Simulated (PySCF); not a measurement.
Gas-phase reaction: B₂O₂ + 2 NH₂ + 3 Cl₂ = 2 BCl₂NH₂ + 2 ClO

Computed with PySCF (xtb for GFN2) and rigid-rotor harmonic-oscillator thermochemistry at 1 bar. † marks an energy on the PBE0/def2-TZVP geometry and frequencies; other levels use their own. 6-31G* has spherical d functions here. Open shells (unrestricted): NH₂ (multiplicity 2), ClO (multiplicity 2); the rest are closed-shell singlets. GFN2 has no spin-polarisation term. Spin-orbit splitting is ignored; it lowers the true energy and changes the entropy of ClO. B3LYP is the form with VWN-RPA correlation. BCl₂NH₂: computed as isolated molecules; such fragments, hydroxides, amides, oligomers or adducts are transient or little studied in the gas.

B3LYP/6-31G* gives ΔH°(298 K) = -552 kJ.

**Question.** What do GFN2-xTB, ωB97X-V/def2-TZVP†, PBE0/def2-SVP† give?

**Answer.** GFN2-xTB: -330 kJ; ωB97X-V/def2-TZVP†: -585 kJ; PBE0/def2-SVP†: -629 kJ. For scale, ΔH°(298 K) is -552 kJ at this level, -565 kJ at ωB97M-V/def2-TZVP†, and runs from -701 to -330 kJ over the 14 levels computed († marks an energy on the PBE0/def2-TZVP geometry).
